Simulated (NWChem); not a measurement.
|  | SMILES | formula | geometry optimised at |
|---|---|---|---|
| A | FC[Si@H](C)O | C2H7FOSi | PBE-D3(BJ)/def2-SVP |
| B | F[SeH] | HSeF | B3LYP/6-31G* (spherical d) |
| C | [SiH3][Cd][SiH3] | CdSi2H6 | PBE0/def2-SVP |
| D | [F][La]([F])[Br] | LaBrF2 | PBE-D3(BJ)/def2-SVP |

Rank by vertical ionisation energy (ΔSCF), lowest first, as NWChem gives it at Hartree-Fock/def2-SVP; def2 core potentials past Kr. Flexible species stand in one conformer each, which need not be the lowest.

C (7.90 eV), B (9.25 eV), D (9.49 eV), A (10.56 eV)
